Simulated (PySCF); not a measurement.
Gas-phase reaction: 5 H₃SiCCH + 2 C₃H₈ → 5 (CH₃)₂Si + C₆H₆

Computed with PySCF and rigid-rotor harmonic-oscillator thermochemistry at 1 bar. † marks an energy on the PBE0/def2-TZVP geometry and frequencies; other levels use their own. CCSD(T) freezes the core. All species are closed-shell singlets. B3LYP is the form with VWN-RPA correlation. (CH₃)₂Si: computed as isolated molecules; such fragments, hydroxides, amides, oligomers or adducts are transient or little studied in the gas. CCSD(T) isn't extrapolated to the basis-set limit.

PBE0/def2-TZVP gives ΔH°(298 K) = -269 kJ.

Question: What do CCSD(T)/def2-SVP†, HF/def2-TZVP†, B3LYP/def2-TZVP† give?

Answer: CCSD(T)/def2-SVP†: -140 kJ; HF/def2-TZVP†: -5 kJ; B3LYP/def2-TZVP†: -148 kJ. For scale, ΔH°(298 K) is -269 kJ at this level, -223 kJ at ωB97M-V/def2-TZVP†, and runs from -393 to 58 kJ over the 18 levels computed († marks an energy on the PBE0/def2-TZVP geometry).
